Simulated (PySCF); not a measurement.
Br4Ge. Atoms are numbered in the order given.

```xyz
5

Br    -1.3312     1.3312     1.3312
Ge     0.0000     0.0000     0.0000
Br     1.3312     1.3312    -1.3312
Br     1.3312    -1.3312     1.3312
Br    -1.3312    -1.3312    -1.3312
```

Coordinates come from a B3LYP-D3(BJ)/def2-SVP optimisation. The isomer is the one that the SMILES or the coordinates give; other isomers of the formula were not compared.

All values below come from PySCF with B3LYP/pcSseg-1.

GIAO shieldings, no solvent; atoms alike by connectivity are averaged. δ = σ(ref) − σ: ⁷³Ge against GeH4 (σ = 1631.8 ppm), references at their B3LYP-D3(BJ)/def2-TZVP geometries, non-relativistic (without spin–orbit terms, shifts of atoms bonded to Cl or Br come out too high).

### Question
Estimate the chemical shifts. (The exact figures need the calculation; the answer reports its results.)

### Answer

```json
[
 {"nucleus": "⁷³Ge", "atoms": "Ge2", "count": "1", "δ (ppm)": "589.5"}
]
```
